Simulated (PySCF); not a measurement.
Gas-phase reaction: SnCl₄ + F₂ → SnCl₂ + 2 ClF

Energies from PySCF (xtb for GFN2), thermal terms from the rigid-rotor harmonic-oscillator model, ideal gas at 1 bar. † marks an energy on the PBE0/def2-TZVP geometry and frequencies; other levels use their own. CCSD(T) freezes the core. All species are closed-shell singlets. B3LYP is the form with VWN-RPA correlation. Sn: scalar-relativistic def2 core potential, no spin-orbit coupling. CCSD(T) isn't extrapolated to the basis-set limit; its ΔH°(298 K) is 218.3 kJ in def2-SVP and 183.5 kJ in def2-TZVPP. The harmonic model lacks anharmonicity and excited electronic states, which grow with temperature; levels with a mode under 35 cm⁻¹ are left out. Soft modes under 120 cm⁻¹ make the harmonic entropy rough for SnCl₄, SnCl₂.

ΔH° and ΔS° at 298 K: B3LYP/def2-TZVP† 123 kJ, 171 J/K; BLYP/def2-TZVP† 99 kJ, 171 J/K; CCSD(T)/def2-TZVPP† 183 kJ, 171 J/K; GFN2-xTB -32 kJ, 159 J/K; PBE/def2-SVP 177 kJ, 170 J/K.

With the heat capacities included, give log10 K (1 bar) at 600, 800, 1200, 2000, 2500 K from B3LYP/def2-TZVP†, BLYP/def2-TZVP†, CCSD(T)/def2-TZVPP†, GFN2-xTB, PBE/def2-SVP.


```csv
T (K),B3LYP/def2-TZVP†,BLYP/def2-TZVP†,CCSD(T)/def2-TZVPP†,GFN2-xTB,PBE/def2-SVP
600,-1.9,0.2,-7.1,11.0,-6.6
800,0.7,2.3,-3.2,10.2,-2.9
1200,3.2,4.3,0.6,9.3,0.8
2000,5.1,5.7,3.5,8.4,3.6
2500,5.6,6.1,4.3,8.1,4.4
```
